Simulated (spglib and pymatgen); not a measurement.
The cell below is in an arbitrary setting: basis, origin, orientation and order of atoms are not standard.

```xyz
20
Lattice="-5.7908 -5.3344 -2.0255 2.7980 -6.8314 -6.6711 2.2524 6.3968 9.1867" Properties=species:S:1:pos:R:3 pbc="T T T"
La     1.1814    -7.5669    -6.4969
La    -3.3187    -0.8204     3.8571
La    -0.5677     1.8610     4.8187
La    -1.5697   -10.2483    -7.4585
Li     2.9529     1.6720     4.2862
Li     1.8267    -1.5264    -0.3071
O     -1.4467    -4.1754     0.6580
O     -0.7199    -8.6750    -5.4455
O      0.6905    -3.2623    -1.0402
O     -1.2988    -2.4933     3.3298
O      1.4138     0.5029     3.2171
O     -0.1329    -5.9719    -1.0980
O      1.5618     2.1849     5.8889
O     -2.5232    -6.9864    -3.9682
O      0.3859    -1.4008     1.3284
O     -2.8278    -5.1249    -1.5996
O      0.2480     3.9814     7.6448
O     -1.4174     0.2877     2.8057
Sb     0.0575    -0.9952     3.2734
Sb    -1.0687    -4.1936    -1.3199
```

Question: What is the symmetry of this crystal? Give space group, standard cell and sites.

Answer: Monoclinic, point group 2/m, Pearson symbol mP20; the primitive cell holds 20 atoms. Sites, in one of the equivalent choices of origin:

Space group P2₁/c (No. 14); a = 5.659 Å, b = 5.837 Å, c = 9.814 Å, α = γ = 90.00°, β = 124.81°

```json
[
 {"atom": "Li", "site": "2c", "symmetry": "-1", "x": "0.0000", "y": "0.0000", "z": "0.5000"},
 {"atom": "La", "site": "4e", "symmetry": "1", "x": "0.2354", "y": "0.0522", "z": "0.2488"},
 {"atom": "Sb", "site": "2b", "symmetry": "-1", "x": "0.5000", "y": "0.5000", "z": "0.5000"},
 {"atom": "O", "site": "4e", "symmetry": "1", "x": "0.3584", "y": "0.4664", "z": "0.2605"},
 {"atom": "O", "site": "4e", "symmetry": "1", "x": "0.7433", "y": "0.2840", "z": "0.0547"},
 {"atom": "O", "site": "4e", "symmetry": "1", "x": "0.1653", "y": "0.3081", "z": "0.4516"}
]
```

Structure: Materials Project mp-6674, relaxed with DFT. (spglib and pymatgen; tolerance 0.01 Å.)
